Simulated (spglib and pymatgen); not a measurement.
Simulated powder pattern, Co Kα, λ = 1.79026 Å (kinematic, ideal powder, no thermal factors, no anomalous dispersion; the 14 strongest lines at most, above 1 %, up to 2θ = 90°):

| 2θ (°) | I/Imax (%) |
|---|---|
| 13.38 | 100 |
| 19.84 | 30 |
| 24.11 | 69 |
| 24.38 | 29 |
| 33.54 | 40 |
| 33.82 | 40 |
| 33.83 | 82 |
| 34.31 | 80 |
| 35.55 | 98 |
| 45.69 | 23 |
| 47.29 | 16 |
| 48.94 | 26 |
| 49.37 | 22 |
| 62.25 | 18 |

Question: To which candidate does the pattern belong?
A) NdMn3V4O12, Im-3 (No. 204), a = b = c = 7.5739 Å, α = β = γ = 90.00°
B) KVOF3, C2/m (No. 12), a = 13.8765 Å, b = 7.6998 Å, c = 7.3628 Å, α = γ = 90.00°, β = 104.78°
C) K3YbV2O8, P-3m1 (No. 164), a = b = 6.0069 Å, c = 7.7938 Å, α = β = 90.00°, γ = 120.00°
D) K3NdV2O8, P2₁/m (No. 11), a = 7.6859 Å, b = 6.0699 Å, c = 10.0491 Å, α = γ = 90.00°, β = 90.98°

Answer: D, K3NdV2O8, P2₁/m (No. 11), a = 7.6859 Å, b = 6.0699 Å, c = 10.0491 Å, α = γ = 90.00°, β = 90.98°

Other candidates: NdMn3V4O12, DFT-relaxed, Materials Project mp-1105305; K3YbV2O8, DFT-relaxed, Materials Project mp-1104501; KVOF3, DFT-relaxed, Materials Project mp-1192089.

Coordinates from mp-16799 of the Materials Project (computed, not measured). By spglib and pymatgen, symprec 0.01 Å.
